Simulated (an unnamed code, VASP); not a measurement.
# Cross-check of Ta2NO2 (Ta2NO2 MXene bilayer, AB) between VASP and the unnamed code

One calculation is typed for both programs; each brings its own data sets. How far apart do they land? The structure shown is the start of the unnamed-code relaxation below; VASP solves that cell, so the two are compared at the walk's first step.

Program: the unnamed code. Level of theory: plane waves, with VASP 6.6.1 beside it; PBE with D4. Results are calculated unless marked as measured.

## Step 1: The structure

The cell holds 10 atoms: 4 O, 4 Ta and 2 N. Cell: a = 3.155 Å, b = 3.155 Å, c = 56.443 Å, α = 90.0°, β = 90.0°, γ = 120.0°. Vacuum lies along c.

## Step 2: unnamed code: relaxation, PBE with D4

The unnamed code runs on its default PAW (the set named soft_2) files.

The two programs are compared at the cell with which this relaxation starts, whose forces are those of its first step.

input.yaml reads:

```yaml
crystal:
  lattice:
    - [3.15458, 0.0, 0.0]
    - [-1.57729, 2.7319464183, 0.0]
    - [0.0, 0.0, 56.4433775456]
  atoms:
    - { symbol: O, position: [0.3333333333, 0.6666666667, 0.3871136163] }
    - { symbol: Ta, position: [0.6666666667, 0.3333333333, 0.4086596544], spin: 1.0 }
    - { symbol: "N", position: [0.0, 0.0, 0.4307120772] }
    - { symbol: Ta, position: [0.3333333333, 0.6666666667, 0.4527645], spin: 1.0 }
    - { symbol: O, position: [0.6666666667, 0.3333333333, 0.4743105381] }
    - { symbol: O, position: [0.6666666667, 0.3333333333, 0.5256894619] }
    - { symbol: Ta, position: [0.0, 0.0, 0.5472355], spin: -1.0 }
    - { symbol: "N", position: [0.3333333333, 0.6666666667, 0.5692879228] }
    - { symbol: Ta, position: [0.6666666667, 0.3333333333, 0.5913403456], spin: -1.0 }
    - { symbol: O, position: [0.0, 0.0, 0.6128863837] }
  periodic: [true, true, false]
magnetization:
  spin_polarized: true
kpoints:
  mp_grid: { grid: [12, 12, 1] }
hamiltonian:
  xc: pbe
  dispersion: d4
scf:
  occupations: { method: fermi_dirac, width: 0.05 }
  convergence: { dr2_threshold: 1.0e-09 }
relax:
  f_tol: 0.004
  max_steps: 90
  cell: {}
output:
  write_potential: true
  write_density: true
  volumetric_format: npy
```

Started as:

```console
> dft run input.yaml --threads 4 --pin off --max-ram 12288MiB --backend cpu --events-out ev --progress --plain --runs-dir out
```

Numbers of over 12 decimals in the logs are rounded to 6 here.

Log:

```text
Warning: relax.cell: scf.convergence.dr2_threshold = 1e-9 eV is looser than the 1.93325916721e-10 eV advised for a relaxation that steers and ends on the stress (1e-10 eV for each atom of the cell: 10, times the square of relax.cell.stress_2d_tol = 0.05 N/m over 22.7 Å (the atoms' height at the walk's start and 5 Å past either face), 2.198e-2 GPa, over a crystal's default 0.05). What an SCF threshold leaves in a stress goes as its square root, and in the free energy as the threshold itself, and one threshold admits the most on a small cell: [figures from the program's tests cut] Set scf.convergence.dr2_threshold to 1.93325916721e-10 eV or tighter. [rest of the remark cut]
Engine: dft, x86_64-unknown-linux-gnu
Pseudopotentials: kind: paw
Pseudopotential: O, paw, valence charge 6, recommended cutoff 420 eV (normal), O.paw
Pseudopotential: Ta, paw, valence charge 13, recommended cutoff 420 eV (normal), Ta.paw
Pseudopotential: N, paw, valence charge 5, recommended cutoff 420 eV (normal), N.paw
Functional definition: PBE
  parameter kappa = 0.804
  parameter beta = 0.066725
  exchange = pbe_x(kappa = kappa, mu = beta*pi^2/3)
  correlation = pbe_c(beta = beta)
Crystal: 10 atoms, lattice volume = 486.437 Å³
Basis set: ecut = 420 eV, 9405 PW (Γ), exchange–correlation on 48×48×768 points (8 copies of the dense FFT grid, shifted against one another)
Bands: 55, of which v1, the nominal top of the filled ones, is band 43 counted from 1 (42 counted from 0)
Symmetry: 6 space group operations
Space group: P3m1 (ITA 156), of the structure as read, at distance tolerance 7.9e-5 Å
Magnetic group: BNS 164.87 (UNI 1317), of the structure as read, at distance tolerance 7.9e-5 Å
k-points: 19 of 144 (time reversal used)
Non-local potential: O, projectors of the file, l = 0: 2, l = 1: 2, l = 2: 1
Non-local potential: Ta, projectors of the file, l = 0: 3, l = 1: 2, l = 2: 2, l = 3: 1
Non-local potential: N, projectors of the file, l = 0: 2, l = 1: 2, l = 2: 1
PAW form: soft (Blöchl's): semilocal exchange-correlation on the pseudo side does not see the compensation charge
PAW one-centre angular grid: O, 110 points (default); XC on 64 Gauss nodes
PAW one-centre angular grid: Ta, 590 points (default); XC on 64 Gauss nodes
PAW one-centre angular grid: N, 110 points (default); XC on 64 Gauss nodes
Initial density: superposition of atomic densities (neutral atoms: chi_scale 0, normalization atom)
Starting moments: Σ|m| = 4 μB on 4 of 10 sites
Starting magnetic order: antiferromagnet; an inversion exchanges its spin sublattices: spin-degenerate at every k-point
Initial wavefunctions: pseudopotential atomic-orbital guess
Functional: x = pbe(κ = 0.804, μ = 0.219515), c = pbe(β = 0.066725)
SCF iter   1: F=—  HF=-42784.270571 eV  |F-HF|=—  |Δ(HF+E_count)|=         —  Δρ=4.03e-2 (↑4.03e-2 ↓4.03e-2)  dr2=3.77e1  dr2_m=3.18e-1  M=-0.000 μB ∫|m|=1.440 μB  β_m=0.30  ethr=3.10e-3  ⟨swp⟩=11.1  Hψ=13703  notcnv=0  defer=35
Mixer restart at iter 1: flushing history
preconditioner: auto → LDOS  [metal: Δε(μ)=0.028 eV  Ē_g=11.715 eV  σ=0.050 eV  W_gap=0.14  n_scr=36 (ndim 8)  ℏωp=12.4 eV  f_vac=0.721  D(μ)=2.96/eV (n_scr^D=18)]
spin=Collinear: LDOS preconditioning applied to the charge; magnetization (m = ρ↑ − ρ↓) channel mixes plain (no charge-response kernel on spin).
SCF iter   2: F=—  HF=-42777.437406 eV  |F-HF|=—  |Δ(HF+E_count)|=    6.83e0  Δρ=1.95e-2 (↑1.95e-2 ↓1.95e-2)  dr2=8.89e0  dr2_m=1.98e-1  M=0.000 μB ∫|m|=1.164 μB  β_m=0.44  ethr=3.10e-3  ⟨swp⟩=5.5  Hψ=6017  notcnv=0  defer=110
SCF iter   3: F=—  HF=-42775.705140 eV  |F-HF|=—  |Δ(HF+E_count)|=    1.73e0  Δρ=6.32e-3 (↑6.30e-3 ↓6.32e-3)  dr2=3.04e-1  dr2_m=5.03e-2  M=-0.000 μB ∫|m|=0.722 μB  β_m=0.59  ethr=3.10e-3  ⟨swp⟩=5.7  Hψ=5895  notcnv=0  defer=106
SCF iter   4: F=—  HF=-42775.864562 eV  |F-HF|=—  |Δ(HF+E_count)|=   1.59e-1  Δρ=1.87e-3 (↑1.87e-3 ↓1.86e-3)  dr2=3.35e-2  dr2_m=8.94e-3  M=0.000 μB ∫|m|=0.370 μB  β_m=0.64  ethr=3.53e-4  ⟨swp⟩=4.0  Hψ=5260  notcnv=0  defer=106
SCF iter   5: F=—  HF=-42775.901563 eV  |F-HF|=—  |Δ(HF+E_count)|=         —  Δρ=1.07e-3 (↑1.06e-3 ↓1.07e-3)  dr2=9.38e-4  dr2_m=4.78e-3  M=0.000 μB ∫|m|=0.126 μB  β_m=0.64  ethr=3.90e-5  ⟨swp⟩=3.4  Hψ=4821  notcnv=0  defer=108
[...]
basis re-selected at this cell: Δ(F+E_penalty+E_count) = +3.560e-4 eV, ΔP = -0.004 N/m vs the last step (what re-selecting the basis moved, of the pressure what is left beyond the Pulay correction that the steps carried, after the strain that the cell walked since its last selection, with what the two solves' SCF thresholds leave and, on support functions, any second-order correction that the steps lacked; it is no m [...]
WARN: The output density's exchange-correlation potential varies sharply where the density is thin. Do not read a vacuum level from v_tot or v_xc, or from such a field of the output density. On a cell that repeats whose density bears no net charge and no dipole along the vacuum's axis use v_es (v_loc + v_h of the components); under efield.dipole_correction with no amplitude use v_es + v_field, which holds any externa [...]
SCF converged after 5 iterations
Magnetization: -0.0000 μB (43.0000 up, 43.0000 down)
Absolute magnetization: 0.0000 μB (∫|ρ↑−ρ↓|, with the PAW one-centre terms)
Spin contamination: 0.0000 ħ² per cell (⟨S²⟩ above its minimum at these occupations)
Per-site moments (μB) at R_I (Å): [(-2.0483112251448368e-9, 0.867478), (6.567142403173657e-9, 0.867478), (-3.931412383089829e-9, 0.890846), (1.4482901406207457e-9, 0.867139), (8.772052614332152e-9, 0.867139), (-9.548854854256978e-9, 0.867139), (-1.7905891883433016e-9, 0.867139), (4.701106464436727e-9, 0.890846), (-8.580679447768082e-9, 0.867478), (1.111923609616986e-9, 0.867478)]
Free energy (F): -42776.901876 eV
Harris-Foulkes:  -42776.901876 eV  (|F-HF|=5.09e-10)
Internal energy: -42776.871077 eV  (E = F + TS)
E sigma→0 (E₀):  -42776.886476 eV
Entropy (-TS):   -0.030799 eV (-3.080 meV/atom)
Fermi energy:    -5.212183 eV
--- Per-component energies (eV) ---
  E_band       = -2329.857878
  E_kinetic    = 2434.699918
  E_local      = -748731.939683  (includes V_loc(G=0)·N_el)
  E_nonlocal   = 340.246699
  E_hartree    = 372805.551700
  E_xc         = -1292.430637
  E_vxc        = -1350.027975  (∫ρ·V_xc dr)
  E_paw        = -34474.001992  (= ΣΔE_a)
  E_vpaw       = -633.954566  (= ΣTr[D̂ρ^β])
  E_aug_tail   = 0.010703  (compensation charges beyond the density's cutoff)
  E_ewald      = 366142.985581
  E_disp       = -1.993364  (pairwise vdW)
  E_smearing   = -0.030799  (= −TS)
  E_closure    = 0.000000  (closes the sum)
  Σ components = -42776.901876   (vs F -42776.901876, Δ=0.00e0)
--- Forces (eV/Å), atoms counted from 1 ---
  atom   1  O      0.00000000     0.00000000    -0.00008713
  atom   2  Ta    -0.00000000     0.00000000    -0.00005965
  atom   3  N      0.00000000    -0.00000000     0.00123806
  atom   4  Ta    -0.00000000    -0.00000000    -0.00113238
  atom   5  O      0.00000000    -0.00000000     0.00005116
  atom   6  O      0.00000000     0.00000000    -0.00005120
  atom   7  Ta    -0.00000000     0.00000000     0.00113399
  atom   8  N     -0.00000000    -0.00000000    -0.00123832
  atom   9  Ta     0.00000000    -0.00000000     0.00005878
  atom  10  O     -0.00000000    -0.00000000     0.00008623
  max |Σ_I F_I| component: 4.56e-7 eV/Å
--- 2D stress c σ (N/m, compression-positive) ---
       -0.006177       0.000000       0.000000
        0.000000      -0.006177      -0.000000
        0.000000      -0.000000      -0.000000
  P = ½ c Tr σ = -0.0062 N/m
--- Band table (eV; the first three rows and the last of 38) ---
  k-point 0 ↑: bands = [... 39 lower, -9.0867, -6.4931, -6.4931, -6.4926, -6.4926, -5.6415, -5.6100, -3.8427, ... 8 higher]
  k-point 1 ↑: bands = [... 39 lower, -8.9468, -6.4867, -6.4711, -6.1989, -6.1964, -5.6016, -5.5716, -3.7543, ... 8 higher]
  k-point 2 ↑: bands = [... 39 lower, -8.9129, -6.8038, -6.7590, -5.5950, -5.5911, -5.2413, -5.2049, -3.5841, ... 8 higher]
  k-point 18 ↓: bands = [... 39 lower, -9.9264, -5.1803, -5.1731, -5.1731, -5.1508, -5.1508, -5.1116, -2.7425, ... 8 higher]
  the weakly bound empty levels are not read free of the cell's end (no_gap_told)
--- Relaxed structure (7 steps of the walk, 7 accepted, 2 SCFs on fresh bases) ---
  F+E_penalty+E_count = -42776.90187581 eV   max|allowed force component| = 1.238e-3 eV/Å   (the final SCF, on the basis selected at the relaxed cell)
  cell:  # Å, volume = 476.1678 Å³
    - [3.121104, 0.0, 0]
    - [-1.560552, 2.702955, 0]
    - [0, 0, 56.4433775456]
  atoms:
    - { symbol: O, position: [0.333333, 0.666667, 0.392293] }
    - { symbol: Ta, position: [0.666667, 0.333333, 0.411501] }
    - { symbol: N, position: [-1.776356839519804e-17, -2.220446049258391e-17, 0.432590] }
    - { symbol: Ta, position: [0.333333, 0.666667, 0.453680] }
    - { symbol: O, position: [0.666667, 0.333333, 0.472860] }
    - { symbol: O, position: [0.666667, 0.333333, 0.527140] }
    - { symbol: Ta, position: [-1.776356839519804e-17, -2.220446049258391e-17, 0.546320] }
    - { symbol: N, position: [0.333333, 0.666667, 0.567410] }
    - { symbol: Ta, position: [0.666667, 0.333333, 0.588499] }
    - { symbol: O, position: [-1.776356839519804e-17, -2.220446049258391e-17, 0.607707] }
```

It took 6.9 min on 4 threads of Intel Xeon Platinum 8259CL at 2.50GHz (Skylake/Cascade Lake), shared host; peak memory 1.6 GiB.

(Continued in part 2 of 2.)

[Lines on the potential files, build, host, timing and source positions are cut from VASP's logs without a mark.]

[Logs are printed without paths, hosts, clocks, repeated set-up lines and the standing remarks that a program may print on its own settings, such as how far it seeks lower states.]

[Hosts, paths, dates, database ids (printed as entryN), source tags and the programs' standing remarks are cut or masked in the printed files.]

[VASP runs that did not converge can be left out without a line of their own.]
